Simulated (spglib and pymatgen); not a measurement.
```cif
data_H12O16Se4Zn2
_chemical_formula_sum 'Zn2 H12 Se4 O16'
_space_group_name_H-M_alt 'P21/c'
_space_group_IT_number 14
_space_group_name_Hall '-P 2ybc'
_cell_length_a 7.23639
_cell_length_b 6.99397
_cell_length_c 8.54552
_cell_angle_alpha 90.000
_cell_angle_beta 118.857
_cell_angle_gamma 90.000
loop_
_space_group_symop_operation_xyz
  'x, y, z'
  '-x, -y, -z'
  '-x, y+1/2, -z+1/2'
  'x, -y+1/2, z+1/2'
loop_
_atom_site_label
_atom_site_type_symbol
_atom_site_symmetry_multiplicity
_atom_site_Wyckoff_symbol
_atom_site_fract_x
_atom_site_fract_y
_atom_site_fract_z
_atom_site_occupancy
Zn1 Zn 2 a 0.00000 0.00000 0.00000 1
H1 H 4 e 0.20530 0.66180 0.08330 1
H2 H 4 e 0.50050 0.47760 0.26270 1
H3 H 4 e 0.11150 0.78780 0.37620 1
Se1 Se 4 e 0.32460 0.27100 0.37540 1
O1 O 4 e 0.28080 0.07690 0.24040 1
O2 O 4 e 0.19170 0.76620 0.00010 1
O3 O 4 e 0.35110 0.46070 0.23890 1
O4 O 4 e 0.07800 0.33350 0.33390 1
```

Question: Decompose the zone-centre vibrations into irreducible representations and say which are IR or Raman active.

Answer: Point group 2/m, 34 atoms in the primitive cell, 102 modes. Γ = 24Ag + 24Bg + 27Au + 27Bu. Acoustic: Au + 2Bu. IR active: 26Au + 25Bu. Raman active: 24Ag + 24Bg. Silent: none. (Labels as in phonopy's character tables, standard setting.)

Question: Can this crystal be polar, piezoelectric or chiral, and how many independent tensor components has it?

Answer: 
```
Item                                                                                                        Result
------------------------  ----------------------------------------------------------------------------------------
Point group                                                                                                    2/m
Centre of inversion                                                                                            yes
Chiral (Sohncke) group                                                                                          no
Spontaneous polarisation                                                                                 forbidden
Dielectric tensor                                                       4 independent; non-zero ε11, ε22, ε33, ε13
Piezoelectric tensor                                                                                      all zero
Elastic tensor            13 independent; non-zero C11, C12, C13, C15, C22, C23, C25, C33, C35, C44, C46, C55, C66
```

(Cartesian frame: b along y, a along x; Voigt indices.)

Structure: Materials Project mp-766515, relaxed with DFT. By spglib and pymatgen, symprec 0.01 Å.
